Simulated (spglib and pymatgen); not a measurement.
Space group Pbam (No. 55); a = 7.495 Å, b = 8.633 Å, c = 5.722 Å, α = β = γ = 90.00°

```json
[
 {"atom": "Nd", "site": "4g", "symmetry": "..m", "x": "0.1413", "y": "0.1725", "z": "0.0000"},
 {"atom": "Mn", "site": "4h", "symmetry": "..m", "x": "0.4104", "y": "0.3509", "z": "0.5000"},
 {"atom": "Mn", "site": "4f", "symmetry": "..2", "x": "0.0000", "y": "0.5000", "z": "0.2573"},
 {"atom": "O", "site": "8i", "symmetry": "1", "x": "0.4016", "y": "0.2060", "z": "0.2507"},
 {"atom": "O", "site": "4h", "symmetry": "..m", "x": "0.1532", "y": "0.4374", "z": "0.5000"},
 {"atom": "O", "site": "4e", "symmetry": "..2", "x": "0.0000", "y": "0.0000", "z": "0.2781"},
 {"atom": "O", "site": "4g", "symmetry": "..m", "x": "0.1572", "y": "0.4485", "z": "0.0000"}
]
```

Task: Which reflections appear in the electron diffraction pattern down [100]?

Result: one of each Friedel pair, out to 0.70 1/Å (kinematic intensities, thin crystal, no double diffraction; above 0.5 % of the strongest):

```csv
hkl,g (1/Å),d (Å),I (%)
001,0.175,5.722,19
021,0.290,3.446,9.7
0 2 -1,0.290,3.446,9.7
002,0.350,2.861,25
022,0.419,2.385,16
0 2 -2,0.419,2.385,16
040,0.463,2.158,0.9
003,0.524,1.907,8.4
023,0.573,1.744,0.7
0 2 -3,0.573,1.744,0.7
042,0.580,1.723,43
0 4 -2,0.580,1.723,43
060,0.695,1.439,40
004,0.699,1.430,100
043,0.700,1.429,0.9
0 4 -3,0.700,1.429,0.9
```

Structure: Materials Project mp-19393, relaxed with DFT. By spglib and pymatgen, symprec 0.01 Å.
